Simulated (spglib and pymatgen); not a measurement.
```cif
data_Li2O12Ru2Sm4
_chemical_formula_sum 'Li2 Sm4 Ru2 O12'
_space_group_name_H-M_alt 'P21/c'
_space_group_IT_number 14
_space_group_name_Hall '-P 2ybc'
_cell_length_a 5.40296
_cell_length_b 5.78652
_cell_length_c 9.37644
_cell_angle_alpha 90.000
_cell_angle_beta 124.667
_cell_angle_gamma 90.000
loop_
_atom_site_label
_atom_site_type_symbol
_atom_site_symmetry_multiplicity
_atom_site_Wyckoff_symbol
_atom_site_fract_x
_atom_site_fract_y
_atom_site_fract_z
_atom_site_occupancy
Li1 Li 2 d 0.50000 0.00000 0.50000 1
Sm1 Sm 4 e 0.73079 0.07469 0.24852 1
Ru1 Ru 2 a 0.00000 0.00000 0.00000 1
O1 O 4 e 0.23523 0.29108 0.05680 1
O2 O 4 e 0.13831 0.96486 0.24427 1
O3 O 4 e 0.35068 0.81732 0.05137 1
```

**Question.** Which lines does a powder of this crystal give with Co Kα radiation (λ = 1.79026 Å)?

**Answer.** Simulated powder pattern, Co Kα, λ = 1.79026 Å (kinematic, ideal powder, no thermal factors, no anomalous dispersion; the 30 strongest lines at most, above 1 %, up to 2θ = 90°):

```json
[
 {"2θ (°)": "22.30", "d (Å)": "4.628", "I/Imax (%)": "38", "hkl": "(011)"},
 {"2θ (°)": "23.44", "d (Å)": "4.406", "I/Imax (%)": "26", "hkl": "(-1 0 2)"},
 {"2θ (°)": "26.20", "d (Å)": "3.949", "I/Imax (%)": "39", "hkl": "(-1 1 1)"},
 {"2θ (°)": "26.85", "d (Å)": "3.856", "I/Imax (%)": "29", "hkl": "(002)"},
 {"2θ (°)": "29.43", "d (Å)": "3.524", "I/Imax (%)": "28", "hkl": "(110)"},
 {"2θ (°)": "29.59", "d (Å)": "3.506", "I/Imax (%)": "28", "hkl": "(-1 1 2)"},
 {"2θ (°)": "36.04", "d (Å)": "2.893", "I/Imax (%)": "34", "hkl": "(020)"},
 {"2θ (°)": "37.74", "d (Å)": "2.768", "I/Imax (%)": "100", "hkl": "(111)"},
 {"2θ (°)": "37.99", "d (Å)": "2.750", "I/Imax (%)": "100", "hkl": "(-1 1 3)"},
 {"2θ (°)": "38.59", "d (Å)": "2.709", "I/Imax (%)": "37", "hkl": "(021)"},
 {"2θ (°)": "38.70", "d (Å)": "2.701", "I/Imax (%)": "52", "hkl": "(-2 0 2)"},
 {"2θ (°)": "45.01", "d (Å)": "2.339", "I/Imax (%)": "19", "hkl": "(-2 1 1)"},
 {"2θ (°)": "47.52", "d (Å)": "2.222", "I/Imax (%)": "12", "hkl": "(200)"},
 {"2θ (°)": "47.95", "d (Å)": "2.203", "I/Imax (%)": "11", "hkl": "(-2 0 4)"},
 {"2θ (°)": "48.94", "d (Å)": "2.161", "I/Imax (%)": "10", "hkl": "(112)"},
 {"2θ (°)": "49.26", "d (Å)": "2.148", "I/Imax (%)": "11", "hkl": "(-1 1 4)"},
 {"2θ (°)": "53.92", "d (Å)": "1.975", "I/Imax (%)": "32", "hkl": "(-2 2 2)"},
 {"2θ (°)": "55.33", "d (Å)": "1.928", "I/Imax (%)": "29", "hkl": "(004)"},
 {"2θ (°)": "55.52", "d (Å)": "1.922", "I/Imax (%)": "20", "hkl": "(023)"},
 {"2θ (°)": "55.71", "d (Å)": "1.916", "I/Imax (%)": "17", "hkl": "(-2 2 1)"},
 {"2θ (°)": "55.90", "d (Å)": "1.910", "I/Imax (%)": "16", "hkl": "(-2 2 3)"},
 {"2θ (°)": "60.78", "d (Å)": "1.769", "I/Imax (%)": "23", "hkl": "(130)"},
 {"2θ (°)": "60.87", "d (Å)": "1.767", "I/Imax (%)": "20", "hkl": "(-1 3 2)"},
 {"2θ (°)": "67.83", "d (Å)": "1.604", "I/Imax (%)": "14", "hkl": "(024)"},
 {"2θ (°)": "69.22", "d (Å)": "1.576", "I/Imax (%)": "11", "hkl": "(202)"},
 {"2θ (°)": "69.24", "d (Å)": "1.576", "I/Imax (%)": "22", "hkl": "(-3 1 1)"},
 {"2θ (°)": "69.75", "d (Å)": "1.565", "I/Imax (%)": "21", "hkl": "(-3 1 5)"},
 {"2θ (°)": "69.90", "d (Å)": "1.563", "I/Imax (%)": "12", "hkl": "(-2 0 6)"},
 {"2θ (°)": "74.10", "d (Å)": "1.486", "I/Imax (%)": "11", "hkl": "(132)"},
 {"2θ (°)": "74.35", "d (Å)": "1.481", "I/Imax (%)": "11", "hkl": "(-1 3 4)"}
]
```

Structure: Materials Project mp-1210954, relaxed with DFT. By spglib and pymatgen, symprec 0.01 Å.
